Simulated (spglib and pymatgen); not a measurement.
# CaTiMo(PO4)3 in R3c

```cif
data_Ca6Mo6O72P18Ti6
_chemical_formula_sum 'Ca6 Ti6 Mo6 P18 O72'
_space_group_name_H-M_alt 'R3c :H'
_space_group_IT_number 161
_space_group_name_Hall 'R 3 -2"c'
_cell_length_a 8.78409
_cell_length_b 8.78409
_cell_length_c 22.22643
_cell_angle_alpha 90.000
_cell_angle_beta 90.000
_cell_angle_gamma 120.000
loop_
_atom_site_label
_atom_site_type_symbol
_atom_site_symmetry_multiplicity
_atom_site_Wyckoff_symbol
_atom_site_fract_x
_atom_site_fract_y
_atom_site_fract_z
_atom_site_occupancy
Ca1 Ca 6 a 0.00000 0.00000 0.49920 1
Ti1 Ti 6 a 0.00000 0.00000 0.14833 1
Mo1 Mo 6 a 0.00000 0.00000 0.35497 1
P1 P 18 b 0.37047 0.04503 0.08343 1
O1 O 18 b 0.20357 0.20033 0.30753 1
O2 O 18 b 0.18607 0.03053 0.08193 1
O3 O 18 b 0.01293 0.19157 0.41687 1
O4 O 18 b 0.17907 0.19323 0.19273 1
```

Task: How many optical modes are there at Γ, of which symmetry, and which show in IR and Raman spectra?

Result: Point group 3m, 36 atoms in the primitive cell, 108 modes. Γ = 18A1 + 18A2 + 36E. Acoustic: A1 + E. IR active: 17A1 + 35E. Raman active: 17A1 + 35E. Silent: 18A2. (Labels as in phonopy's character tables, standard setting.)

Task: Which tensor components does the point group allow?

Result: 
* **Point group**: 3m
* **Centre of inversion**: no
* **Chiral (Sohncke) group**: no
* **Spontaneous polarisation**: allowed, components z
* **Dielectric tensor**: 2 independent; non-zero ε11, ε22, ε33
* **Piezoelectric tensor**: 4 independent; non-zero d15, d16, d21, d22, d24, d31, d32, d33
* **Elastic tensor**: 6 independent; non-zero C11, C12, C13, C14, C22, C23, C24, C33, C44, C55, C56, C66

(Cartesian frame: a along x, b in the xy plane; Voigt indices.)

Structure: Materials Project mp-1044354, relaxed with DFT. Worked out with spglib and pymatgen to 0.01 Å.
